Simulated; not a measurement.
# Dielectric function and optical constants of ZnHg2S3 (model structure), part 2 of 3

Aim: the dielectric function of ZnHg2S3 (model structure), and the optical constants that follow from it. The structure is a model built here, which may or may not match a known phase. It was built so: 1 of the 3 Hg atoms of the cell replaced by Zn in the P3_221 structure of HgS.

DFT, PBE, plane-wave PAW, default files, scalar-relativistic, independent-particle optical response without local fields.

So far: The structure; Relaxation.

### 3. Ground state and bands

First the ground state: is it a metal or has it a gap?

This step: DFT, PBE, plane-wave PAW, default files, scalar-relativistic, ground state.

File input.yaml:

```yaml
crystal:
  lattice:
    - [3.9763182839, 0.5924610444, 0.1879199997]
    - [-1.4750728215, 3.7398231717, -0.1879199997]
    - [0.4305158785, -0.2485584587, 9.5765323078]
  atoms:
    - { symbol: Hg, position: [-0.0196648993, 0.759860384, 0.3174549726] }
    - { symbol: Hg, position: [0.759860384, -0.0196648993, 0.6825450274] }
    - { symbol: Zn, position: [0.3715718293, 0.3715718293, 0.0] }
    - { symbol: S, position: [0.5633244334, 0.5633244334, 0.5] }
    - { symbol: S, position: [-0.0876117826, 0.4125200352, 0.8655279319] }
    - { symbol: S, position: [0.4125200352, -0.0876117826, 0.1344720681] }
kpoints:
  mp_grid: { grid: [6, 6, 3] }
  band_path:
    path:
      - [[0.0, 0.0, 0.0], [-0.5, 0.5, 0.0], [-0.51225372, 0.51225372, -0.33494047], [-0.5, 0.5, -0.5], [-0.60235305, 0.39764695, -0.5]]
      - [[-0.39764695, -0.39764695, -0.5], [0.0, 0.0, -0.5], [-0.48774628, 0.48774628, -0.66505953]]
      - [[-0.5, 0.5, 0.0], [-0.59069692, 0.40930308, 0.0]]
      - [[-0.40930308, -0.40930308, 0.0], [0.0, 0.0, 0.0], [-0.5, 0.0, 0.0]]
      - [[-0.5, 0.0, -0.5], [0.0, 0.0, 0.0]]
    npoints: 7
scf:
  occupations: { method: fermi_dirac, width: 0.05 }
  n_extra_bands: 10
hamiltonian:
  xc: pbe
  pseudopotentials: { kind: paw }
output:
  forces: true
  stress: true
  populations: true
  write_bands: true
```

Command:

```sh
$ dft run input.yaml --threads 2 --pin off --max-ram 5120MiB --backend cpu --events-out ev --progress --plain --runs-dir out
```

Numbers of over 12 decimals in the logs are rounded to 6 here.

Output:

```text
[...]
Crystal: 6 atoms, lattice volume = 150.312 Å³
Basis set: ecut = 420 eV, 2937 PW (Γ), exchange–correlation on 54×54×144 points (8 copies of the dense FFT grid, shifted against one another)
Bands: 45, of which v1, the nominal top of the filled ones, is band 35 counted from 1 (34 counted from 0)
Symmetry: 2 space group operations
[...]
k-points: 34 of 108 (time reversal used)
[...]
SCF iter   1: F=—  HF=-33654.008629 eV  |F-HF|=—  |Δ(HF+E_count)|=         —  Δρ=1.73e-3  dr2=1.44e-2  ethr=1.77e-3  ⟨swp⟩=7.1  Hψ=6739  notcnv=0  defer=22
[...]
SCF iter   7: F=-33654.007300 eV  HF=-33654.007299 eV  |F-HF|=9.83e-8  |Δ(HF+E_count)|=   6.72e-7  Δρ=6.30e-6  dr2=9.50e-8  ethr=1.43e-10  ⟨swp⟩=8.6  Hψ=7814  notcnv=0
SCF 1 converged in 7 iterations: F = -33654.007300 eV  dr2 = 9.50e-8
[...]
NSCF: frozen V_eff on 75 k-points
SCF converged after 7 iterations
Free energy (F): -33654.007300 eV
[...]
Internal energy: -33654.007300 eV  (E = F + TS)
E sigma→0 (E₀):  -33654.007300 eV
Fermi energy:    7.335486 eV
[...]
--- Forces (eV/Å), atoms counted from 1 ---
  atom   1  Hg    -0.00650974    -0.00262626     0.00507720
  atom   2  Hg     0.00098046    -0.00695073    -0.00507720
  atom   3  Zn    -0.00021613    -0.00037434     0.00000000
  atom   4  S      0.00133251     0.00230797    -0.00000000
  atom   5  S      0.00033096     0.00492454     0.00506295
  atom   6  S      0.00409929     0.00274889    -0.00506295
  max |Σ_I F_I| component: 3.01e-5 eV/Å
--- Stress (GPa, compression-positive) ---
       -0.002865       0.011866      -0.011939
        0.011866       0.010836       0.006893
       -0.011939       0.006893       0.004276
  P = ⅓ Tr σ = 0.0041 GPa (0.041 kbar)
--- Band table (eV; the first three rows and the last of 34) ---
  k-point 0: bands = [... 31 lower, 5.3496, 5.7079, 6.0903, 6.5216, 8.1051, 9.7245, 10.1574, 10.4887, ... 6 higher]
  k-point 1: bands = [... 31 lower, 5.4163, 5.8529, 6.2114, 6.4673, 8.5652, 9.3171, 9.7498, 10.5981, ... 6 higher]
  k-point 2: bands = [... 31 lower, 5.2152, 5.6170, 6.1183, 6.3154, 8.5758, 9.9786, 10.1664, 10.7516, ... 6 higher]
  k-point 33: bands = [... 31 lower, 4.3118, 4.3954, 4.9344, 5.6487, 8.8907, 9.1312, 9.6305, 10.1629, ... 6 higher]
--- Löwdin populations: 6 sites ---
  site symbol       q [e]
     0     Hg     19.0231
     1     Hg     19.0231
     2     Zn     10.7451
     3      S      6.8110
     4      S      6.9368
     5      S      6.9368
  spilling = 0.007486 (of n_electrons = 70.000000)
```

The job ended after 27 s (2 threads of Arm Neoverse V2, shared host; peak memory 0.61 GiB).

The column dr2 measures how far the density is from self-consistency, as an energy; F and HF (Harris–Foulkes) agree once it is small.

Numbers from this step:

```
free energy                  : -33654.0073 eV
Fermi energy                 : 7.335 eV
gap by band count            : 1.583 eV
electrons                    : 70
symmetry operations          : 2
pressure                     : 0.004083 GPa
volume                       : 150.3 Å³
gap on the path              : 1.583 eV
least direct gap on the path : 1.583 eV
```

There is a gap, 1.58 eV on the path, so no carriers' term is needed. The cell is left with a pressure of 0.0 GPa and forces up to 0.01 eV/Å after its relaxation.

The electronic bands at the labelled points (eV, zero at the Fermi level; v1 is the highest filled band, c1 the lowest empty one):

| point | v4 | v3 | v2 | v1 | c1 | c2 | c3 | c4 |
| --- | --- | --- | --- | --- | --- | --- | --- | --- |
| Γ | -1.99 | -1.63 | -1.25 | -0.81 | 0.77 | 2.39 | 2.82 | 3.15 |
| 0.57 of the way | -2.54 | -2.15 | -1.86 | -1.56 | 1.83 | 2.48 | 2.71 | 3.58 |
| Y | -3.11 | -2.53 | -2.52 | -1.59 | 1.26 | 2.04 | 2.32 | 2.57 |
| 0.57 of the way | -3.06 | -2.74 | -2.40 | -1.65 | 1.36 | 1.97 | 2.27 | 2.74 |
| F | -3.03 | -2.93 | -2.39 | -1.70 | 1.53 | 1.81 | 2.30 | 2.88 |
| 0.43 of the way | -3.07 | -2.98 | -2.41 | -1.70 | 1.61 | 1.77 | 2.27 | 2.83 |
| L | -3.09 | -2.98 | -2.42 | -1.70 | 1.64 | 1.80 | 2.22 | 2.79 |
| 0.43 of the way | -3.06 | -2.96 | -2.41 | -1.69 | 1.67 | 1.97 | 2.10 | 2.93 |
| I | -2.89 | -2.88 | -2.34 | -1.65 | 1.92 | 2.00 | 2.44 | 3.19 |
| jump to I1 | -2.89 | -2.88 | -2.34 | -1.65 | 1.92 | 2.00 | 2.44 | 3.19 |
| 0.57 of the way | -1.95 | -1.65 | -1.47 | -1.42 | 1.88 | 2.11 | 3.48 | 3.63 |
| Z | -1.90 | -1.45 | -1.09 | -0.89 | 1.61 | 1.70 | 2.24 | 3.27 |
| 0.57 of the way | -2.66 | -2.17 | -2.08 | -1.26 | 1.82 | 2.34 | 2.78 | 3.45 |
| F1 | -3.03 | -2.93 | -2.39 | -1.70 | 1.53 | 1.81 | 2.30 | 2.88 |
| jump to Y | -3.11 | -2.53 | -2.52 | -1.59 | 1.26 | 2.04 | 2.32 | 2.57 |
| 0.57 of the way | -3.15 | -2.47 | -2.47 | -1.56 | 1.43 | 2.02 | 2.32 | 2.62 |
| X1 | -3.23 | -2.42 | -2.37 | -1.51 | 1.70 | 2.02 | 2.24 | 2.78 |
| jump to X | -3.23 | -2.42 | -2.37 | -1.51 | 1.70 | 2.02 | 2.24 | 2.78 |
| 0.43 of the way | -2.60 | -2.22 | -2.12 | -1.18 | 2.14 | 2.33 | 3.41 | 3.78 |
| Γ | -1.99 | -1.63 | -1.25 | -0.81 | 0.77 | 2.39 | 2.82 | 3.15 |
| 0.57 of the way | -2.35 | -1.86 | -1.35 | -1.04 | 1.81 | 2.10 | 2.69 | 3.95 |
| N | -2.30 | -2.03 | -1.42 | -1.05 | 1.11 | 2.43 | 2.52 | 3.46 |
| jump to M | -2.31 | -1.76 | -1.41 | -1.10 | 1.50 | 2.03 | 2.64 | 3.31 |
| 0.43 of the way | -2.37 | -1.92 | -1.52 | -0.97 | 1.77 | 2.36 | 2.66 | 3.84 |
| Γ | -1.99 | -1.63 | -1.25 | -0.81 | 0.77 | 2.39 | 2.82 | 3.15 |

### 4. Spectrum

With the density converged, the vertical transitions are summed over the zone.

This step: DFT, PBE, plane-wave PAW, default files, scalar-relativistic, independent-particle optical response without local fields.

input.yaml, the sections that differ from step 3:

```yaml
kpoints:
  mp_grid: { grid: [6, 6, 3] }
scf:
  occupations: { method: fixed }
output:
  optics:
    e_range: [0, 40]
    de: 0.05
    sigma: 0.1
    nscf_kmesh: { grid: [6, 6, 3] }
    bands: auto
# crystal, hamiltonian: as in step 3
```

Output:

```text
[...]
Crystal: 6 atoms, lattice volume = 150.312 Å³
Basis set: ecut = 420 eV, 2937 PW (Γ)
Bands: 42, of which v1, the nominal top of the filled ones, is band 35 counted from 1 (34 counted from 0)
Symmetry: 2 space group operations
[...]
k-points: 34 of 108 (time reversal used)
[...]
SCF iter   1: F=—  HF=-33654.007971 eV  |F-HF|=—  |Δ(HF+E_count)|=         —  Δρ=1.69e-3  dr2=1.35e-2  ethr=1.77e-3  ⟨swp⟩=5.0  Hψ=4970  notcnv=0  defer=161
[...]
SCF iter  11: F=-33654.007377 eV  HF=-33654.007377 eV  |F-HF|=0.00e0  |Δ(HF+E_count)|=  2.91e-11  Δρ=4.59e-8  dr2=5.09e-12  ethr=1.00e-12  ⟨swp⟩=10.1  Hψ=5617  notcnv=0
SCF 1 converged in 11 iterations: F = -33654.007377 eV  dr2 = 5.09e-12
[...]
output.optics: what the bands over the 154 summed would add to eps1, eps2 and the energy-loss function is held between a lower and an upper bound (6 Lanczos steps). eps1, eps2 and their loss function (loss_summed_bands) are given on every row as the summed bands alone make them. Along an axis, on a row where the two bounds hold the loss function to about 1 % of the greater of itself and 0.5 % of |1/eps|, its cell (loss_completed) is given, with the completed eps1 and eps2 that it is formed of (a cell that is left empty reads nan in the table and null in the record). The two bounds hold it so along every axis on 746 of the 801 rows up to 40.000 eV; [rest of the remark cut]
SCF converged after 11 iterations
Free energy (F): -33654.007377 eV
[...]
Internal energy: -33654.007377 eV  (E = F + TS)
E sigma→0 (E₀):  -33654.007377 eV
Fermi energy:    6.521669 eV
[...]
--- Band table (eV; the first three rows and the last of 34) ---
  k-point 0: bands = [... 31 lower, 5.3496, 5.7078, 6.0903, 6.5217, 8.1051, 9.7244, 10.1574, 10.4887, ... 3 higher]
  k-point 1: bands = [... 31 lower, 5.4163, 5.8528, 6.2114, 6.4674, 8.5652, 9.3170, 9.7498, 10.5980, ... 3 higher]
  k-point 2: bands = [... 31 lower, 5.2152, 5.6169, 6.1183, 6.3154, 8.5758, 9.9786, 10.1664, 10.7516, ... 3 higher]
  k-point 33: bands = [... 31 lower, 4.3119, 4.3953, 4.9344, 5.6487, 8.8907, 9.1312, 9.6304, 10.1630, ... 3 higher]
```

It took 6.4 min on 2 threads; peak memory 1.8 GiB; 11 min of CPU time.

Read-outs, printed or worked out from the files:

- electronic dielectric constant ε∞, mean over x, y and z (by symmetry where fewer were run): 7.249
- absorption onset, first axis (α over 10⁴ cm⁻¹, or the direct gap if that lies higher): 1.998 eV
- main peak of Im epsilon, first axis: 5.697 eV
- centre of weight of the strongest loss peak in the window: 17.27 eV
- photocurrent from vertical transitions in a film 500 nm thick on a perfect mirror (two passes), AM1.5G, no front reflection, all carriers collected: 14.68 mA/cm²
- least direct gap on the mesh: 1.583 eV
- bands summed: 154
- spectra valid up to: 43.28 eV
- program's estimate of the k-sum error in Im epsilon: 0.14 %
- electrons in the f-sum: 50.58

Im ε against photon energy; read off at these points:

| photon energy (eV) | E ∥ x | E ∥ y | E ∥ z |
| --- | --- | --- | --- |
| 1.0 | 0 | 0 | 0 |
| 2.0 | 0.290 | 0.138 | 0.381 |
| 3.0 | 3.49 | 3.76 | 5.17 |
| 4.0 | 6.28 | 7.67 | 13.9 |
| 4.3 | 6.86 | 7.91 | 15.6 |
| 5.0 | 8.66 | 10.0 | 13.2 |
| 5.2 | 8.83 | 9.82 | 11.9 |
| 5.7 | 8.95 | 8.91 | 6.85 |
| 6.0 | 8.33 | 7.64 | 6.38 |
| 7.0 | 4.89 | 4.44 | 3.04 |
| 8.0 | 3.58 | 3.22 | 3.30 |
| 9.0 | 3.21 | 3.05 | 2.75 |
| 10.0 | 2.76 | 2.69 | 1.80 |
| 11.0 | 2.12 | 1.99 | 1.56 |
| 12.0 | 1.54 | 1.53 | 1.26 |
| 13.0 | 1.11 | 1.18 | 1.03 |
| 14.0 | 1.00 | 1.11 | 0.862 |
| 15.0 | 0.764 | 0.777 | 0.802 |
| 16.0 | 0.853 | 0.838 | 0.786 |
| 17.0 | 0.725 | 0.669 | 0.645 |
| 18.0 | 0.656 | 0.600 | 0.566 |
| 19.0 | 0.559 | 0.530 | 0.496 |
| 20.0 | 0.563 | 0.552 | 0.532 |
| 21.0 | 0.510 | 0.501 | 0.459 |
| 22.0 | 0.426 | 0.402 | 0.370 |
| 23.0 | 0.407 | 0.399 | 0.346 |
| 24.0 | 0.427 | 0.394 | 0.375 |
| 25.0 | 0.409 | 0.393 | 0.351 |
| 26.0 | 0.404 | 0.380 | 0.342 |
| 27.0 | 0.401 | 0.390 | 0.339 |
| 28.0 | 0.373 | 0.349 | 0.321 |
| 29.0 | 0.400 | 0.376 | 0.342 |
| 30.0 | 0.389 | 0.374 | 0.359 |
| 31.0 | 0.369 | 0.368 | 0.347 |
| 32.0 | 0.342 | 0.326 | 0.299 |
| 33.0 | 0.343 | 0.328 | 0.330 |
| 34.0 | 0.344 | 0.347 | 0.368 |
| 35.0 | 0.366 | 0.374 | 0.345 |
| 36.0 | 0.369 | 0.369 | 0.344 |
| 37.0 | 0.358 | 0.358 | 0.355 |

Table of Re ε by photon energy:

| photon energy (eV) | E ∥ x | E ∥ y | E ∥ z |
| --- | --- | --- | --- |
| 0 | 6.57 | 6.89 | 8.28 |
| 1 | 6.85 | 7.19 | 8.71 |
| 2 | 8.37 | 8.67 | 11.0 |
| 3 | 9.69 | 10.6 | 14.4 |
| 4 | 7.51 | 7.71 | 9.26 |
| 5 | 4.44 | 3.73 | -1.51 |
| 6 | -0.00871 | -1.14 | -2.16 |
| 7 | -0.529 | -0.375 | -1.41 |
| 8 | -0.258 | 0.00387 | -0.503 |
| 9 | -0.240 | -0.289 | -1.45 |
| 10 | -0.388 | -0.360 | -1.02 |
| 11 | -0.429 | -0.508 | -0.233 |
| 12 | -0.446 | -0.346 | -0.276 |
| 13 | -0.142 | -0.113 | -0.144 |
| 14 | 0.0361 | -0.0452 | 0.0786 |
| 15 | 0.207 | 0.0961 | 0.267 |
| 16 | 0.340 | 0.207 | 0.273 |
| 17 | 0.344 | 0.295 | 0.248 |
| 18 | 0.396 | 0.387 | 0.391 |
| 19 | 0.472 | 0.474 | 0.444 |
| 20 | 0.557 | 0.534 | 0.514 |
| 21 | 0.540 | 0.525 | 0.507 |
| 22 | 0.599 | 0.583 | 0.564 |
| 23 | 0.664 | 0.656 | 0.673 |
| 24 | 0.712 | 0.709 | 0.701 |
| 25 | 0.724 | 0.725 | 0.714 |
| 26 | 0.747 | 0.745 | 0.741 |
| 27 | 0.759 | 0.757 | 0.779 |
| 28 | 0.792 | 0.785 | 0.808 |
| 29 | 0.804 | 0.811 | 0.807 |
| 30 | 0.776 | 0.779 | 0.808 |
| 31 | 0.767 | 0.778 | 0.801 |
| 32 | 0.801 | 0.799 | 0.831 |
| 33 | 0.804 | 0.827 | 0.846 |
| 34 | 0.814 | 0.837 | 0.844 |
| 35 | 0.812 | 0.825 | 0.820 |
| 36 | 0.793 | 0.792 | 0.813 |
| 37 | 0.775 | 0.781 | 0.801 |

Values under 1 per cm are given as 1. Table of absorption coefficient by photon energy:

| photon energy (eV) | E ∥ x (1/cm) | E ∥ y (1/cm) | E ∥ z (1/cm) |
| --- | --- | --- | --- |
| 0.00 | 1 | 1 | 1 |
| 2.00 | 10145 | 4760 | 11638 |
| 4.00 | 4.3e5 | 5.1e5 | 7.8e5 |
| 6.00 | 1.2e6 | 1.3e6 | 1.3e6 |
| 8.00 | 1.1e6 | 1.0e6 | 1.1e6 |
| 10.00 | 1.3e6 | 1.3e6 | 1.3e6 |
| 12.00 | 1.2e6 | 1.2e6 | 1.1e6 |
| 14.00 | 9.9e5 | 1.1e6 | 8.9e5 |
| 16.00 | 8.7e5 | 9.3e5 | 8.6e5 |
| 18.00 | 7.8e5 | 7.4e5 | 7.0e5 |
| 20.00 | 6.9e5 | 6.9e5 | 6.8e5 |
| 22.00 | 5.8e5 | 5.6e5 | 5.2e5 |
| 24.00 | 5.9e5 | 5.5e5 | 5.3e5 |
| 26.00 | 6.0e5 | 5.6e5 | 5.1e5 |
| 28.00 | 5.8e5 | 5.5e5 | 5.0e5 |
| 30.00 | 6.5e5 | 6.3e5 | 5.9e5 |
| 32.00 | 6.1e5 | 5.8e5 | 5.2e5 |
| 34.00 | 6.4e5 | 6.4e5 | 6.8e5 |
| 36.00 | 7.4e5 | 7.4e5 | 6.8e5 |

The loss function −Im 1/ε at q → 0 has structure finer than the step of the table below, so its rows give means over 2 eV, whole bins alone (the curve runs from 0 to 37.2 eV). Peaks (eV: height): E ∥ x 15.0: 1.22, 17.3: 1.15; E ∥ y 15.1: 1.28, 17.3: 1.29; E ∥ z 14.4: 1.22, 17.2: 1.37.

The loss function −Im 1/ε at q → 0 by energy loss; means over each step:

| energy loss (eV) | E ∥ x | E ∥ y | E ∥ z |
| --- | --- | --- | --- |
| 2 | 0.00874 | 0.00755 | 0.00574 |
| 4 | 0.0629 | 0.0610 | 0.0489 |
| 6 | 0.140 | 0.148 | 0.141 |
| 8 | 0.275 | 0.283 | 0.282 |
| 10 | 0.377 | 0.373 | 0.454 |
| 12 | 0.614 | 0.626 | 0.735 |
| 14 | 1.04 | 0.972 | 1.12 |
| 16 | 1.07 | 1.18 | 1.16 |
| 18 | 1.10 | 1.16 | 1.21 |
| 20 | 0.950 | 0.960 | 1.00 |
| 22 | 0.798 | 0.809 | 0.802 |
| 24 | 0.618 | 0.610 | 0.592 |
| 26 | 0.555 | 0.543 | 0.509 |
| 28 | 0.496 | 0.482 | 0.448 |
| 30 | 0.514 | 0.491 | 0.448 |
| 32 | 0.466 | 0.446 | 0.410 |
| 34 | 0.443 | 0.425 | 0.427 |
| 36 | 0.477 | 0.479 | 0.446 |

Table of refractive index n and extinction k by photon energy:

| photon energy (eV) | n, E ∥ x | k, E ∥ x | n, E ∥ y | k, E ∥ y |
| --- | --- | --- | --- | --- |
| 0 | 2.56 | 0 | 2.62 | 0 |
| 2 | 2.89 | 0.0500 | 2.95 | 0.0235 |
| 4 | 2.94 | 1.07 | 3.05 | 1.26 |
| 6 | 2.04 | 2.04 | 1.81 | 2.10 |
| 8 | 1.29 | 1.39 | 1.27 | 1.27 |
| 10 | 1.10 | 1.26 | 1.09 | 1.24 |
| 12 | 0.762 | 1.01 | 0.781 | 0.978 |
| 14 | 0.720 | 0.695 | 0.731 | 0.761 |
| 16 | 0.793 | 0.538 | 0.731 | 0.573 |
| 18 | 0.762 | 0.430 | 0.742 | 0.404 |
| 20 | 0.821 | 0.343 | 0.807 | 0.342 |
| 22 | 0.817 | 0.261 | 0.803 | 0.250 |
| 24 | 0.878 | 0.243 | 0.872 | 0.226 |
| 26 | 0.893 | 0.226 | 0.889 | 0.214 |
| 28 | 0.913 | 0.204 | 0.907 | 0.192 |
| 30 | 0.907 | 0.214 | 0.906 | 0.206 |
| 32 | 0.914 | 0.187 | 0.912 | 0.179 |
| 34 | 0.921 | 0.187 | 0.933 | 0.186 |
| 36 | 0.913 | 0.202 | 0.913 | 0.202 |

At chosen wavelengths:

| wavelength (nm) | n x | k x | R (%) x | 1/α x | n y | k y | R (%) y | 1/α y |
| --- | --- | --- | --- | --- | --- | --- | --- | --- |
| 1550 | 2.60 | 0.000 | 19.7 | over 1 mm | 2.66 | 0.000 | 20.6 | over 1 mm |
| 1064 | 2.64 | 0.000 | 20.3 | over 1 mm | 2.70 | 0.000 | 21.2 | over 1 mm |
| 800 | 2.71 | 0.001 | 21.3 | 88 µm | 2.78 | 0.000 | 22.2 | 149 µm |
| 532 | 3.01 | 0.132 | 25.2 | 319 nm | 3.15 | 0.093 | 26.9 | 452 nm |
| 405 | 3.17 | 0.591 | 28.5 | 54 nm | 3.31 | 0.620 | 30.2 | 52 nm |
| 365 | 3.10 | 0.783 | 28.9 | 37 nm | 3.26 | 0.852 | 30.9 | 34 nm |
| 308 | 2.95 | 1.082 | 29.6 | 23 nm | 3.04 | 1.276 | 32.3 | 19 nm |

Through 1 µm of it, D65 light comes out orange (x = 0.589, y = 0.407; 10 % transmitted). A larger true gap would move the edge to shorter wavelengths and change the colour.

The f-sum over the summed bands holds 50.6 of the cell's 70 electrons outside the frozen cores, 22 of which lie in bands more than 12 eV below the Fermi level, whose transitions come at higher energies. Up to 37 eV the strength has a mean oscillator energy of 8.1 eV, well above the main peak, so higher transitions carry much of it.

(Part 2 of 3 ends here.)

[Logs are printed without paths, hosts, clocks, repeated set-up lines and the standing remarks that a program may print on its own settings, such as how far it seeks lower states.]

[Hosts, paths, dates, database ids (printed as entryN), source tags and the programs' standing remarks are cut or masked in the printed files.]
